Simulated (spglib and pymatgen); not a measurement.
This cell was written in a non-standard basis with a shifted origin.

```xyz
14
Lattice="-6.0206 6.0206 0.0000 0.0000 -6.0206 0.0000 6.0206 0.0000 7.6444" Properties=species:S:1:pos:R:3 pbc="T T T"
Ga     1.1211    -1.0685     5.9155
Ga     4.6144    -3.5958     5.9155
Ga    -0.1426     0.6782     2.0520
Ga     4.1314    -0.5855     5.9155
Ga    -4.4166    -0.5855     0.6434
Ga     1.6041     1.9418     5.9155
Ga    -1.4062    -1.0685     0.6434
Ga    -0.1426     0.6782     4.5069
Ga    -4.8995     2.4248     0.6434
Ga     2.8678    -2.3322     4.5069
Ga    -1.8892     1.9418     0.6434
Ga    -3.1529     3.6885     2.0520
Pr    -0.1426    -2.3322     3.2794
Pr    -3.1529     0.6782     3.2794
```

Q: Determine the space group and list the independent atoms.

A: Tetragonal, point group 4/mmm, Pearson symbol tP14; the primitive cell holds 14 atoms. Sites, in one of the equivalent choices of origin:

Space group P4/nbm, origin choice 1 (No. 125); a = b = 6.021 Å, c = 7.644 Å, α = β = γ = 90.00°

```tsv
atom	site	symmetry	x	y	z
Pr	2c	-42m	0.0000	0.5000	0.0000
Ga	4g	4..	0.0000	0.0000	0.1606
Ga	8m	..m	0.2099	0.2901	0.3448
```

Coordinates from mp-1104070 of the Materials Project (computed, not measured). By spglib and pymatgen, symprec 0.01 Å.
